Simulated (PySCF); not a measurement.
Gas-phase reaction: 3 GeH₂ + 3 GeH₃F ⇌ GeF₃ + 5 GeH₃

Energies from PySCF (xtb for GFN2), thermal terms from the rigid-rotor harmonic-oscillator model, ideal gas at 1 bar. † marks an energy on the PBE0/def2-TZVP geometry and frequencies; other levels use their own. MP2 and CCSD(T) freeze the core. 6-31G* has spherical d functions here. Open shells (unrestricted): GeF₃ (multiplicity 2), GeH₃ (multiplicity 2); the rest are closed-shell singlets. GFN2 has no spin-polarisation term. B3LYP is the form with VWN-RPA correlation. Ge: all electrons, no relativistic terms. GeH₂, GeF₃, GeH₃: computed as isolated molecules; such fragments, hydroxides, amides, oligomers or adducts are transient or little studied in the gas. MP2 isn't extrapolated to the basis-set limit. CCSD(T) isn't extrapolated to the basis-set limit.

```json
[
 {"level": "B3LYP/6-31G*", "ΔH°(298 K), kJ": "280"},
 {"level": "CCSD(T)/def2-SVP†", "ΔH°(298 K), kJ": "263"},
 {"level": "CCSD(T)/def2-TZVPP†", "ΔH°(298 K), kJ": "?"},
 {"level": "GFN2-xTB", "ΔH°(298 K), kJ": "?"},
 {"level": "M06-2X/def2-TZVP†", "ΔH°(298 K), kJ": "238"},
 {"level": "MP2/def2-TZVPP†", "ΔH°(298 K), kJ": "?"},
 {"level": "PBE0/def2-SVP†", "ΔH°(298 K), kJ": "?"},
 {"level": "PBE0/def2-TZVP", "ΔH°(298 K), kJ": "237"},
 {"level": "r2SCAN/def2-TZVP†", "ΔH°(298 K), kJ": "188"}
]
```

Task: Some entries are withheld; supply them.

Result: 
- CCSD(T)/def2-TZVPP†, ΔH°(298 K), kJ: 276
- GFN2-xTB, ΔH°(298 K), kJ: 651
- MP2/def2-TZVPP†, ΔH°(298 K), kJ: 244
- PBE0/def2-SVP†, ΔH°(298 K), kJ: 237
